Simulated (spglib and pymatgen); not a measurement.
Space group P3m1 (No. 156); a = 4.901 Å, b = 4.901 Å, c = 10.849 Å, α = 90.00°, β = 90.00°, γ = 120.00°

```csv
atom,site,symmetry,x,y,z
Li,1b,3m.,0.3333,0.6667,0.7996
Li,1c,3m.,0.6667,0.3333,0.4907
Li,1b,3m.,0.3333,0.6667,0.1929
Ca,1a,3m.,0.0000,0.0000,0.3281
Ca,1a,3m.,0.0000,0.0000,0.6618
Ca,1a,3m.,0.0000,0.0000,0.9958
Sn,1b,3m.,0.3333,0.6667,0.4950
Sn,1c,3m.,0.6667,0.3333,0.1410
Sn,1c,3m.,0.6667,0.3333,0.8512
```

What layers does a cut along (110) meet, and what is the surface unit cell?

Surface mesh 8.489 Å × 10.849 Å, angle 90.0°, area 92.10 Å². The stacking repeats (up to a lateral shift) every 2.451 Å. Layers (atoms within 0.1 Å grouped), per mesh:

```csv
layer,height (Å),atoms,gap to next (Å)
1,0.00,Li3 Sn3 Ca3,2.45
```

Structure: Materials Project mp-30477, relaxed with DFT. Worked out with spglib and pymatgen to 0.01 Å.
